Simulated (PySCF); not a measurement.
Gas-phase reaction: (CH3)2SiH2 + H3SiCCH ⇌ Si2C + 3 CH4

Energies from PySCF, thermal terms from the rigid-rotor harmonic-oscillator model, ideal gas at 1 bar. S°(298 K) at PBE0/def2-TZVP differs from the NASA 1993 table for Si2C (+23 J/mol/K); whether the harmonic model or the table's entry is off was not settled. † marks an energy on the PBE0/def2-TZVP geometry and frequencies; other levels use their own. CCSD(T) freezes the core. All species are closed-shell singlets. CCSD(T) isn't extrapolated to the basis-set limit; its ΔH°(298 K) is 163.8 kJ in def2-SVP and 187.4 kJ in def2-TZVPP. The harmonic model lacks anharmonicity and excited electronic states, which grow with temperature; levels with a mode under 35 cm⁻¹ are left out. Internal rotation in (CH3)2SiH2 is treated as a harmonic vibration of one conformer, which makes the entropy rough. Warning, large T1 diagnostic: Si2C (CCSD(T)/def2-SVP†).

ΔH° and ΔS° at 298 K: CCSD(T)/def2-SVP† 164 kJ, 258 J/K; CCSD(T)/def2-TZVPP† 187 kJ, 258 J/K; PBE/def2-SVP 172 kJ, 263 J/K; PBE0/def2-SVP† 195 kJ, 258 J/K.

Q: With the heat capacities included, give log10 K (1 bar) at 500, 600, 1200, 2000, 2500 K from CCSD(T)/def2-SVP†, CCSD(T)/def2-TZVPP†, PBE/def2-SVP, PBE0/def2-SVP†.

A: 
| T (K) | CCSD(T)/def2-SVP† | CCSD(T)/def2-TZVPP† | PBE/def2-SVP | PBE0/def2-SVP† |
|---|---|---|---|---|
| 500 | -3.8 | -6.2 | -4.4 | -7.0 |
| 600 | -1.0 | -3.1 | -1.5 | -3.7 |
| 1200 | 5.2 | 4.1 | 5.0 | 3.8 |
| 2000 | 7.1 | 6.5 | 7.1 | 6.3 |
| 2500 | 7.5 | 7.0 | 7.6 | 6.9 |
